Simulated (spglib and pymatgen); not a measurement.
Simulated powder pattern, Co Kα, λ = 1.79026 Å (kinematic, ideal powder, no thermal factors, no anomalous dispersion; the 14 strongest lines at most, above 1 %, up to 2θ = 90°):

```csv
2θ (°),I/Imax (%)
14.32,6.7
27.63,3.8
28.88,5.7
33.47,100
48.05,37
48.06,37
59.81,6.4
59.84,19
70.32,12
80.15,17
80.17,17
89.68,6.8
89.71,14
89.72,6.9
```

Pick the candidate that matches the pattern.
(A) SrEu4O5, I4/m (No. 87), a = b = 8.0375 Å, c = 5.0824 Å, α = β = γ = 90.00°
(B) Sr2Ge2Se5, P2₁/c (No. 14), a = 8.5253 Å, b = 12.3935 Å, c = 12.2032 Å, α = γ = 90.00°, β = 130.62°
(C) SrEuSi4, I-4m2 (No. 119), a = b = 4.3731 Å, c = 13.7229 Å, α = β = γ = 90.00°
(D) SrEuSe2, R-3m, hexagonal axes (No. 166), a = b = 4.3960 Å, c = 21.5438 Å, α = β = 90.00°, γ = 120.00°

D, SrEuSe2, R-3m, hexagonal axes (No. 166), a = b = 4.3960 Å, c = 21.5438 Å, α = β = 90.00°, γ = 120.00°

Other candidates: SrEu4O5, DFT-relaxed, Materials Project mp-769800; Sr2Ge2Se5, DFT-relaxed, Materials Project mp-18112; SrEuSi4, DFT-relaxed, Materials Project mp-1218293.

Coordinates from mp-1218279 of the Materials Project (computed, not measured). (spglib and pymatgen; tolerance 0.01 Å.)
